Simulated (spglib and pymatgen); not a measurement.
A powder of Tl4CrI6 is tetragonal.

Simulated powder pattern, Co Kα, λ = 1.79026 Å (kinematic, ideal powder, no thermal factors, no anomalous dispersion; the 18 strongest lines at most, above 1 %, up to 2θ = 90°):

```json
[
 {"2θ (°)": "20.75", "I/Imax (%)": "9.0"},
 {"2θ (°)": "24.78", "I/Imax (%)": "8.0"},
 {"2θ (°)": "31.49", "I/Imax (%)": "5.6"},
 {"2θ (°)": "32.53", "I/Imax (%)": "100"},
 {"2θ (°)": "35.32", "I/Imax (%)": "39"},
 {"2θ (°)": "36.90", "I/Imax (%)": "5.4"},
 {"2θ (°)": "41.32", "I/Imax (%)": "12"},
 {"2θ (°)": "42.22", "I/Imax (%)": "17"},
 {"2θ (°)": "48.04", "I/Imax (%)": "5.0"},
 {"2θ (°)": "50.82", "I/Imax (%)": "7.7"},
 {"2θ (°)": "51.53", "I/Imax (%)": "11"},
 {"2θ (°)": "56.19", "I/Imax (%)": "19"},
 {"2θ (°)": "65.85", "I/Imax (%)": "4.7"},
 {"2θ (°)": "66.34", "I/Imax (%)": "11"},
 {"2θ (°)": "68.14", "I/Imax (%)": "5.6"},
 {"2θ (°)": "69.76", "I/Imax (%)": "6.1"},
 {"2θ (°)": "71.08", "I/Imax (%)": "11"},
 {"2θ (°)": "78.07", "I/Imax (%)": "5.0"}
]
```

Task: What lattice and cell parameters give these lines?

Result: Centring P, a = 9.330 Å, b = 9.330 Å, c = 9.942 Å, α = 90.00°, β = 90.00°, γ = 90.00°. Lines: 20.75° (002), 24.78° (210), 31.49° (220), 32.53° (212), 35.32° (310), 36.90° (311), 41.32° (312), 42.22° (004), 48.04° (330), 50.82° (420), 51.53° (412), 56.19° (314), 65.85° (334), 66.34° (522), 68.14° (424), 69.76° (442), 71.08° (216), 78.07° (524). The structure behind the pattern has space group P4/mnc (No. 128); the lines alone need not fix it.

The structure is the DFT-relaxed one (GGA, GGA+U or r2SCAN) of Materials Project entry mp-567325. By spglib and pymatgen, symprec 0.01 Å.
